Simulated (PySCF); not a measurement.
Computed shifts of a molecule C₃H₈ClFSi, PBE/pcSseg-1 (PySCF), GIAO, gas phase, equivalent atoms averaged, in ppm (number of nuclei): ¹³C: 51.3 (1), 27.5 (1), 1.9 (1). ²⁹Si: 31.6 (1). ¹⁹F: -218.2 (1). ¹H: 5.63 (1), 4.13 (1), 3.81 (1), 1.74 (1), 1.06 (1), 0.56 (3). References: ¹³C against TMS (σ = 182.0 ppm); ²⁹Si against TMS (σ = 335.4 ppm); ¹⁹F against CFCl3 (σ = 133.6 ppm); ³⁵Cl against HCl (σ = 936.5 ppm); ¹H against TMS (σ = 31.49 ppm), references at their B3LYP-D3(BJ)/def2-TZVP geometries, non-relativistic (without spin–orbit terms, shifts of atoms bonded to Cl or Br come out too high). The structure is a stationary point at ωB97X-D3(BJ)/def2-SVP. The values are those of a single conformer.

**Question.** Pick the molecule that these values belong to.
A. C[C@H](CCl)[SiH2]F
B. CC(C)(F)[SiH2]Cl
C. C[Si@H](F)CCCl
D. FC[SiH2]CCCl

**Answer.** C, C[Si@H](F)CCCl
